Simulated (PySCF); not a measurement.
Gas-phase reaction: 3 CF2 + C3H6 (propylene) → 3 CH2CF2

Computed with PySCF and rigid-rotor harmonic-oscillator thermochemistry at 1 bar. † marks an energy on the PBE0/def2-TZVP geometry and frequencies; other levels use their own. MP2 freezes the core. All species are closed-shell singlets. MP2 isn't extrapolated to the basis-set limit.

MP2/def2-TZVPP† gives ΔH°(298 K) = -520 kJ.

Question: What do PBE/def2-TZVP†, LDA/def2-TZVP†, PBE0/def2-TZVP give?

Answer: PBE/def2-TZVP†: -522 kJ; LDA/def2-TZVP†: -618 kJ; PBE0/def2-TZVP: -536 kJ. For scale, ΔH°(298 K) is -520 kJ at this level, -477 kJ at ωB97M-V/def2-TZVP†, and runs from -766 to -422 kJ over the 20 levels computed.
